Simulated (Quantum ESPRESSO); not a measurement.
```
Cs2InScF6
1.0
    0.00000     4.73976     4.73976
    4.73976     0.00000     4.73976
    4.73976     4.73976     0.00000
Cs Sc In F
2 1 1 6
Direct
  0.75000   0.75000   0.75000
  0.25000   0.25000   0.25000
  0.00000   0.00000   0.00000
  0.50000   0.50000   0.50000
  0.78405   0.21595   0.21595
  0.21595   0.78405   0.78405
  0.21595   0.78405   0.21595
  0.78405   0.21595   0.78405
  0.21595   0.21595   0.78405
  0.78405   0.78405   0.21595
```
The cell comes from the Materials Project (a computed structure). It is Cs2ScInF6 in Fm-3m; whether this form has been observed was not checked. Stability against distortions was not tested. The run has no spin polarisation.

A lattice sum over point charges, one formal value an element (Cs +1, Sc +3, In +1, F -1), with no Sternheimer factor, costs far less than a self-consistent run. Taken along the main axis of each site's self-consistent tensor, it gives:

```tsv
site	V along that axis, point charges (a.u.)
F (atoms 5, 6, 7, 8, 9, 10)	0.088
```

Task: How do the values of the PAW reconstruction of the field gradient on a scalar-relativistic PBE ground state (a modified build of Quantum ESPRESSO, JTH datasets) compare?

Result: 
```json
[
 {"site": "F", "Vzz, PAW (a.u.)": "0.331", "PAW over point charges": "3.8"}
]
```
  Cores are frozen. Against all-electron runs on small test molecules, this scheme's |Vzz| missed by −6 to +4 % (−29 % in KF) on F.
